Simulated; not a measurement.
Input for the program: R-wB97M-V/def2-TZVPP on CH3FOPb (SMILES C[O][Pb][F]), a point of a torsion scan. Elements past Kr take the def2 small-core potentials; no spin–orbit coupling.

Input for the program:
```yaml
crystal:
  periodic: [false, false, false]
  atoms:
    - {symbol: C, position_ang: [-0.92964834, -0.19854136, 0.17363957]}
    - {symbol: O, position_ang: [-0.40668497, 1.08730644, 0.18496283]}
    - {symbol: Pb, position_ang: [-0.57845199, 3.08262094, -0.29669946]}
    - {symbol: F, position_ang: [-2.46686599, 3.33276072, -1.21587702]}
    - {symbol: H, position_ang: [-0.47015899, -0.77807839, -0.63583761]}
    - {symbol: H, position_ang: [-2.01425461, -0.19460676, 0.02246138]}
    - {symbol: H, position_ang: [-0.70404795, -0.69352592, 1.12555501]}
basis:
  gaussian:
    orbitals: def2-TZVPP
hamiltonian:
  xc: {name: wB97M-V}
scf: {lower_state_search: off}
```

Program output:

```
WARN dft: RAYON_NUM_THREADS=1 ignored (pool sized by the plan → 1); use --threads N
Functional definition: wB97M-V
these checks for a lower state are left out or cut short: stability, starts, cluster_reference, orbital_swaps, neighbouring_geometries, increment
integrals: 0.12 GiB planned
1081 factors; their error is unknown
integrals: 0.15 GiB planned
291 factors; integrals over basis functions are off by at most 1.1e-5 eV
mean field: 1.04 GiB planned
mean field evaluation 1: about -11089.8302 eV, gradient 6.6e1 eV
mean field evaluation 2: about -11076.9912 eV, gradient 1.1e2 eV
mean field evaluation 4: about -11097.8707 eV, gradient 6.9e0 eV
mean field evaluation 8: about -11097.9476 eV, gradient 1.3e-1 eV
mean field evaluation 16: about -11097.9732 eV, gradient 5.8e-4 eV
mean field -11097.97318759 eV, -407.8429921677 hartree, gradient 1.6e-6 eV, S^2 0.000000; 0 other end points of the search recorded, 0 dependent functions left out
reference -11097.97324431 eV, -407.8429942519 hartree; 24, 24 occupied and 161, 161 virtual orbitals, 1081 factors
Total energy: -11097.97324431 eV, -407.8429942519 hartree
Checks for a lower state left out: stability, starts, cluster_reference, orbital_swaps, neighbouring_geometries, increment
```

The run converged.

Cost: about 10 core-seconds (a rough figure).
